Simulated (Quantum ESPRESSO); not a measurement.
Quantum ESPRESSO 7.5, DFT, PBE, plane waves, PseudoDojo 0.5 standard norm-conserving PBE (local tails restored to the Coulomb form): diamond-structure Si, atoms displaced (Si16), 16 atoms. Basis and mesh were picked for this test and aren't claimed converged.

```fortran
&CONTROL
  calculation = 'scf'
  pseudo_dir = './pseudo'
  outdir = './out'
  tprnfor = .true.
  tstress = .false.
/
&SYSTEM
  ibrav = 0
  nat = 16
  ntyp = 1
  ecutwfc = 36.0
  ecutrho = 144.0
  occupations = 'fixed'
/
&ELECTRONS
  conv_thr = 1.6e-08
/
ATOMIC_SPECIES
Si 28.0850 Si.upf
CELL_PARAMETERS angstrom
  0.000000000000   5.431000000000   5.431000000000
  5.431000000000   0.000000000000   5.431000000000
  5.431000000000   5.431000000000   0.000000000000
ATOMIC_POSITIONS crystal
Si   0.995025000000   0.005053000000   0.997725000000
Si   0.124286000000   0.135512000000   0.123094000000
Si   0.000957000000   0.001413000000   0.494445000000
Si   0.127088000000   0.126812000000   0.623205000000
Si   0.003454000000   0.495258000000   0.004476000000
Si   0.128740000000   0.623627000000   0.124869000000
Si   0.003866000000   0.493320000000   0.499666000000
Si   0.118042000000   0.620004000000   0.631490000000
Si   0.500521000000   0.998685000000   0.999643000000
Si   0.628559000000   0.118670000000   0.125344000000
Si   0.506975000000   0.996905000000   0.500524000000
Si   0.630386000000   0.121198000000   0.618909000000
Si   0.499976000000   0.503741000000   0.001249000000
Si   0.622510000000   0.631872000000   0.124448000000
Si   0.500757000000   0.506045000000   0.486398000000
Si   0.617451000000   0.634674000000   0.625644000000
K_POINTS automatic
3 3 3 0 0 0
```

The program reports k-points computed: 14, bands: 32, electrons: 64, G-vectors of the density: 62871, FFT grid: 60×60×60.

It runs on a single node (AMD EPYC (Zen 5), 96 cores on 1 socket, no SMT, 12 L3 cache groups; 94 cores' worth of CPU time may be used).

Each time is the median wall time of two to five repeats, run one at a time on the otherwise empty machine; start-up is included. Unless noted, each process is bound to its own block of adjacent cores. The build: conda-forge: Open MPI 5.0, OpenMP, OpenBLAS 0.3.34 (pthreads), FFTW, ScaLAPACK, ELPA; another build can shift the numbers. Scratch files lie in a memory file system.

Started as
```bash
OMP_NUM_THREADS=1 mpirun -np 16 pw.x -nk 8 -in pw.in
```
(16 ranks, nbnd = 32 (default)) it takes 4.9 s and 9 SCF iterations.

Estimate the wall time with nbnd = 68.

About 7.4 s (3 runs within 1 %): 1.5× as long. Change in the result: energy equal as printed, forces (largest component) 0.23 meV/Å.
